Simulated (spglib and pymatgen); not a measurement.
Cs(FeP)2: tetragonal, a = 3.7826 Å, b = 3.7826 Å, c = 14.2549 Å, α = 90.00°, β = 90.00°, γ = 90.00°.

Question: Give the spacings of the planes (322) and (130) and the angle between them.

Answer: d(322) = 1.038 Å, d(130) = 1.196 Å, angle between normals 38.7°; both lie in the zone [-6 2 7].

Question: Compute d for (1 3 -1) and (-1 3 -1) and their interplanar angle.

Answer: d(1 3 -1) = 1.192 Å, d(-1 3 -1) = 1.192 Å, angle between normals 36.7°; both lie in the zone [013].

Question: Give the spacings of the planes (203) and (0 3 -1) and the angle between them.

Answer: d(203) = 1.757 Å, d(0 3 -1) = 1.256 Å, angle between normals 91.9°; both lie in the zone [-9 2 6].

The structure is the DFT-relaxed one (GGA, GGA+U or r2SCAN) of Materials Project entry mp-1207125. Analysis: spglib and pymatgen, 0.01 Å.
